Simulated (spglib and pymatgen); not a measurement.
```cif
data_BaFe2O5Y
_chemical_formula_sum 'Ba1 Y1 Fe2 O5'
_space_group_name_H-M_alt 'P4/mmm'
_space_group_IT_number 123
_space_group_name_Hall '-P 4 2'
_cell_length_a 3.98352
_cell_length_b 3.98352
_cell_length_c 7.61113
_cell_angle_alpha 90.000
_cell_angle_beta 90.000
_cell_angle_gamma 90.000
loop_
_atom_site_label
_atom_site_type_symbol
_atom_site_symmetry_multiplicity
_atom_site_Wyckoff_symbol
_atom_site_fract_x
_atom_site_fract_y
_atom_site_fract_z
_atom_site_occupancy
Ba1 Ba 1 a 0.00000 0.00000 0.00000 1
Y1 Y 1 b 0.00000 0.00000 0.50000 1
Fe1 Fe 2 h 0.50000 0.50000 0.26821 1
O1 O 4 i 0.00000 0.50000 0.31355 1
O2 O 1 c 0.50000 0.50000 0.00000 1
```

### Question
Which lines does a powder of this crystal give with Cu Kα radiation (λ = 1.54184 Å)?

### Answer
Simulated powder pattern, Cu Kα, λ = 1.54184 Å (kinematic, ideal powder, no thermal factors, no anomalous dispersion; the 30 strongest lines at most, above 1 %, up to 2θ = 90°):

```tsv
2θ (°)	I/Imax (%)	hkl
22.32	8.7	(100)
23.38	2.9	(002)
25.23	2.5	(101)
31.77	43	(110)
32.54	100	(102)
33.94	4.4	(111)
35.38	5.0	(003)
39.82	16	(112)
45.54	32	(200)
47.80	9.4	(004)
51.28	2.3	(210)
51.81	1.8	(202)
53.36	2.6	(104)
57.08	39	(212)
58.54	20	(114)
58.96	3.5	(203)
66.37	9.5	(220)
68.16	12	(204)
72.71	2.3	(214)
75.47	7.3	(310)
75.89	8.2	(302)
77.52	1.4	(223)
79.26	6.4	(106)
80.28	3.7	(312)
83.54	1.0	(215)
85.84	6.6	(224)
```

The structure is the DFT-relaxed one (GGA, GGA+U or r2SCAN) of Materials Project entry mp-20946. (spglib and pymatgen; tolerance 0.01 Å.)
